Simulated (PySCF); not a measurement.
Gas-phase reaction: SnH2F2 + H2 ⇌ SnH4 + 2 F

Method: PySCF energies plus ideal-gas RRHO corrections (1 bar). † marks an energy on the PBE0/def2-TZVP geometry and frequencies. MP2 and CCSD(T) freeze the core. Open shells (unrestricted): F (multiplicity 2, electronic degeneracy 6); the rest are closed-shell singlets. Spin-orbit splitting is ignored; it lowers the true energy and changes the entropy of F. Sn: scalar-relativistic def2 core potential, no spin-orbit coupling. SnH2F2: computed as isolated molecules; such fragments, hydroxides, amides, oligomers or adducts are transient or little studied in the gas. MP2 isn't extrapolated to the basis-set limit; its ΔH°(298 K) is 765.9 kJ in def2-SVP and 819.2 kJ in def2-TZVPP. CCSD(T) isn't extrapolated to the basis-set limit; its ΔH°(298 K) is 702.6 kJ in def2-SVP and 755.4 kJ in def2-TZVPP. The harmonic model lacks anharmonicity and excited electronic states, which grow with temperature; levels with a mode under 35 cm⁻¹ are left out.

ΔH° and ΔS° at 298 K: BLYP/def2-TZVP† 806 kJ, 127 J/K; CCSD(T)/def2-TZVPP† 755 kJ, 127 J/K; M06-2X/def2-TZVP† 816 kJ, 127 J/K; MP2/def2-SVP† 766 kJ, 127 J/K; PBE/def2-TZVP† 815 kJ, 127 J/K; PBE0/def2-QZVP† 766 kJ, 127 J/K.

Question: With the heat capacities included, give log10 K (1 bar) at 500, 1200, 1400, 1800, 2500 K from BLYP/def2-TZVP†, CCSD(T)/def2-TZVPP†, M06-2X/def2-TZVP†, MP2/def2-SVP†, PBE/def2-TZVP†, PBE0/def2-QZVP†.

Answer: 
```
T (K)  BLYP/def2-TZVP†  CCSD(T)/def2-TZVPP†  M06-2X/def2-TZVP†  MP2/def2-SVP†  PBE/def2-TZVP†  PBE0/def2-QZVP†
-----  ---------------  -------------------  -----------------  -------------  --------------  ---------------
500              -77.6                -72.3              -78.7          -73.4           -78.6            -73.4
1200             -28.5                -26.3              -29.0          -26.8           -28.9            -26.8
1400             -23.5                -21.6              -23.9          -22.0           -23.9            -22.0
1800             -16.8                -15.4              -17.1          -15.7           -17.1            -15.7
2500             -10.2                 -9.2              -10.4           -9.4           -10.4             -9.4
```
